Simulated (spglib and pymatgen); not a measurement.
```
CELL_PARAMETERS angstrom
      5.56377     0.00000     0.00000
      0.00000     5.78129     0.00000
     -5.47638     0.00000     7.94475
ATOMIC_POSITIONS crystal
  Li 0.50000 0.50000 0.50000
  Li 0.50000 0.00000 0.00000
  La 0.73498 0.55246 0.24692
  La 0.26502 0.44754 0.75308
  La 0.26502 0.05246 0.25308
  La 0.73498 0.94754 0.74692
  Re 0.00000 0.50000 0.00000
  Re 0.00000 0.00000 0.50000
  O  0.23910 0.71838 0.54958
  O  0.76090 0.28162 0.45042
  O  0.76090 0.21838 0.95042
  O  0.23910 0.78162 0.04958
  O  0.66615 0.80566 0.45547
  O  0.33385 0.19434 0.54453
  O  0.33385 0.30566 0.04453
  O  0.66615 0.69434 0.95547
  O  0.84662 0.97447 0.25872
  O  0.15338 0.02553 0.74128
  O  0.15338 0.47447 0.24128
  O  0.84662 0.52553 0.75872
```

Task: Convert this structure to an XYZ file.

Result: 
```xyz
20
Lattice="5.5638 0.0000 0.0000 0.0000 5.7813 0.0000 -5.4764 0.0000 7.9447" Properties=species:S:1:pos:R:3 pbc="T T T"
Li     0.0437     2.8906     3.9724
Li     2.7819     0.0000     0.0000
La     2.7370     3.1939     1.9617
La    -2.6496     2.5874     5.9830
La     0.0885     0.3033     2.0107
La    -0.0012     5.4780     5.9341
Re     0.0000     2.8906     0.0000
Re    -2.7382     0.0000     3.9724
O     -1.6794     4.1532     4.3663
O      1.7668     1.6281     3.5785
O     -0.9714     1.2625     7.5508
O      1.0588     4.5188     0.3939
O      1.2120     4.6578     3.6186
O     -1.1246     1.1235     4.3262
O      1.6136     1.7671     0.3538
O     -1.5262     4.0142     7.5910
O      3.2936     5.6337     2.0555
O     -3.2062     0.1476     5.8893
O     -0.4680     2.7430     1.9169
O      0.5554     3.0382     6.0278
```

Coordinates from mp-1190023 of the Materials Project (computed, not measured). By spglib and pymatgen, symprec 0.01 Å.
